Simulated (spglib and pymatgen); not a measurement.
# CsK$_{2}$PdF$_{5}$ in P4/mbm

Space group P4/mbm (No. 127); a = b = 7.301 Å, c = 6.205 Å, α = β = γ = 90.00°

```
atom  site  symmetry       x       y       z
----  ----  --------  ------  ------  ------
K       4h      m.2m  0.3250  0.1750  0.5000
Cs      2a     4/m..  0.0000  0.0000  0.0000
Pd      2d      m.mm  0.0000  0.5000  0.0000
F       8k       ..m  0.1324  0.3676  0.2273
F       2b     4/m..  0.5000  0.5000  0.5000
```

In the conventional cell, repeated periodically, the F atom at (0.5000, 0.5000, 0.5000) of the first cell is removed; no atom relaxes.

Problem. Which space group has the crystal after this change?

Solution. Tetragonal, point group 4/m (order 8, from 16), Pearson symbol tP17. Sites in one of the equivalent settings:

Space group P4/m (No. 83); a = 7.3013 Å, b = 7.3013 Å, c = 6.2050 Å, α = 90.00°, β = 90.00°, γ = 90.00°

| atom | site | symmetry | x | y | z |
|---|---|---|---|---|---|
| K | 4k | m.. | 0.3250 | 0.1750 | 0.5000 |
| Cs | 1c | 4/m.. | 0.5000 | 0.5000 | 0.0000 |
| Cs | 1a | 4/m.. | 0.0000 | 0.0000 | 0.0000 |
| Pd | 2e | 2/m.. | 0.0000 | 0.5000 | 0.0000 |
| F | 8l | 1 | 0.1324 | 0.3676 | 0.2273 |
| F | 1b | 4/m.. | 0.0000 | 0.0000 | 0.5000 |

Coordinates from mp-8959 of the Materials Project (computed, not measured). By spglib and pymatgen, symprec 0.01 Å.
